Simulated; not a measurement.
**Convergence test for a (100) slab of MgTe (parent structure as set up here; 8 atoms in the cell)**

```yaml
crystal:
  lattice:
    - [4.08387, 0.00000, 0.00000]
    - [0.00000, 4.82435, 0.00000]
    - [0.00000, 0.00000, 24.87820]
  atoms:
    - { symbol: Mg, position: [0.24269, 0.13770, 0.31667] }
    - { symbol: Mg, position: [0.77302, 0.64858, 0.43995] }
    - { symbol: Mg, position: [0.72055, 0.86376, 0.67798] }
    - { symbol: Mg, position: [0.26749, 0.38767, 0.55909] }
    - { symbol: Te, position: [0.25260, 0.47367, 0.66888] }
    - { symbol: Te, position: [0.74776, 0.98973, 0.57192] }
    - { symbol: Te, position: [0.74837, 0.49007, 0.33669] }
    - { symbol: Te, position: [0.24751, 0.00880, 0.42883] }
```

Method: LDA (PW92), default PAW files made with PBE (plane waves).

The starting cell was generated: these elements placed on a structure prototype, without a prior relaxation; it need not be a known phase or ordering of this composition. The slab is cut from that crystal, and its faces are unrelaxed. Its atoms were displaced at random. Spin polarisation is off, though cut faces can carry moments. In the base run, forces exceed 1 eV/Å.

Held fixed: basis.ecutwfc = 420 eV; kpoints.mp_grid.grid = 4 4 1; hamiltonian.xc = lda; hamiltonian.pseudopotentials = {kind: paw} (the program's default PAW files); scf.occupations.method = cold; scf.occupations.width = 0.1 eV.

ΔF is the free energy per atom less that of the last row (28.0).

The series runs over vacuum between outermost atoms (Å) = 6.0; 8.0; 10.0; 12.0; 15.0; 15.9; 18.0; 22.0; 28.0.

From which setting on does the energy stay within 0.5 meV/atom of the last one?

From vacuum between outermost atoms (Å) = 8.0 on; the one before it is off by 2.0 meV/atom.

| vacuum between outermost atoms (Å) | ΔF (meV/atom) | largest force (eV/Å) | plane waves |
|---|---|---|---|
| 6.0 | -2.0 | 1.497 | 5783 |
| 8.0 | -0.37 | 1.514 | 6549 |
| 10.0 | -0.17 | 1.520 | 7303 |
| 12.0 | -0.11 | 1.524 | 8091 |
| 15.0 | -0.07 | 1.526 | 9221 |
| 15.9 | -0.06 | 1.527 | 9547 |
| 18.0 | -0.04 | 1.528 | 10367 |
| 22.0 | -0.02 | 1.530 | 11895 |
| 28.0 | 0.00 | 1.531 | 14227 |

Left out of this page: 3 runs of the series held back from this collection.

Keys are those of the program.
